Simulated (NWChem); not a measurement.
Species: C4H5 cation

```xyz
9

C     -0.1973    -1.8597     0.0000
C      0.1602    -0.6214     0.0000
C      0.5603     0.7001     0.0000
C     -0.3931     1.7001     0.0000
H     -0.3567    -2.4162    -0.9486
H     -0.3567    -2.4162     0.9486
H      1.6410     0.9354     0.0000
H     -1.4716     1.4647     0.0000
H     -0.0938     2.7631     0.0000
```
Atoms are numbered in this order, from 1.

Program: NWChem. Geometry: optimised at PBE-D3(BJ)/def2-SVP. Level: M05-2X/def2-SVP with COSMO at NWChem's default radii, gas-phase geometry; rows give the dielectric constant. Reactions with the solvent are ignored.

```tsv
dielectric constant	electrostatic solvation energy (kcal/mol)
2.0	-29.7
3.9	-44.3
4.8	-47.1
25.0	-57.2
78.4	-58.8
```
